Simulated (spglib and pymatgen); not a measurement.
Space group C2/c (No. 15); a = 7.539 Å, b = 11.752 Å, c = 11.912 Å, α = γ = 90.00°, β = 108.28°

```
atom  site  symmetry       x       y       z
----  ----  --------  ------  ------  ------
Pr      8f         1  0.1696  0.3763  0.0898
Mo      8f         1  0.1635  0.1268  0.5746
Mo      4e         2  0.0000  0.6257  0.2500
O       8f         1  0.2360  0.3020  0.2904
O       8f         1  0.3783  0.2044  0.1180
O       8f         1  0.0604  0.2234  0.4602
O       8f         1  0.3364  0.0382  0.2826
O       8f         1  0.0208  0.0499  0.9006
O       8f         1  0.1533  0.4566  0.4566
```

Problem. How many optical modes are there at Γ, of which symmetry, and which show in IR and Raman spectra?

Solution. Point group 2/m, 34 atoms in the primitive cell, 102 modes. Γ = 25Ag + 26Bg + 25Au + 26Bu. Acoustic: Au + 2Bu. IR active: 24Au + 24Bu. Raman active: 25Ag + 26Bg. Silent: none. (Labels as in phonopy's character tables, standard setting.)

Problem. Can this crystal be polar, piezoelectric or chiral, and how many independent tensor components has it?

Solution. 
- Point group: 2/m
- Centre of inversion: yes
- Chiral (Sohncke) group: no
- Spontaneous polarisation: forbidden
- Dielectric tensor: 4 independent; non-zero ε11, ε22, ε33, ε13
- Piezoelectric tensor: all zero
- Elastic tensor: 13 independent; non-zero C11, C12, C13, C15, C22, C23, C25, C33, C35, C44, C46, C55, C66

(Cartesian frame: b along y, a along x; Voigt indices.)

Structure: Materials Project mp-1220031, relaxed with DFT. (spglib and pymatgen; tolerance 0.01 Å.)
